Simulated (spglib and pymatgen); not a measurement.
```yaml
crystal:
  lattice:
    - [4.22005, 0.00000, 0.00000]
    - [-2.11003, 3.65467, 0.00000]
    - [0.00000, 0.00000, 7.15251]
  atoms:
    - { symbol: Ho, position: [0.00000, 0.00000, 0.25005] }
    - { symbol: Ho, position: [0.00000, 0.00000, 0.75005] }
    - { symbol: Cu, position: [0.33333, 0.66667, 0.03661] }
    - { symbol: Cu, position: [0.66667, 0.33333, 0.53661] }
    - { symbol: Ge, position: [0.66667, 0.33333, 0.97405] }
    - { symbol: Ge, position: [0.33333, 0.66667, 0.47405] }
```

Problem. Give it as an XYZ file.

Solution. 
```xyz
6
Lattice="4.2201 0.0000 0.0000 -2.1100 3.6547 0.0000 0.0000 0.0000 7.1525" Properties=species:S:1:pos:R:3 pbc="T T T"
Ho     0.0000     0.0000     1.7885
Ho     0.0000     0.0000     5.3647
Cu     0.0000     2.4364     0.2619
Cu     2.1100     1.2182     3.8381
Ge     2.1100     1.2182     6.9669
Ge     0.0000     2.4364     3.3906
```

Coordinates from mp-9389 of the Materials Project (computed, not measured). Worked out with spglib and pymatgen to 0.01 Å.
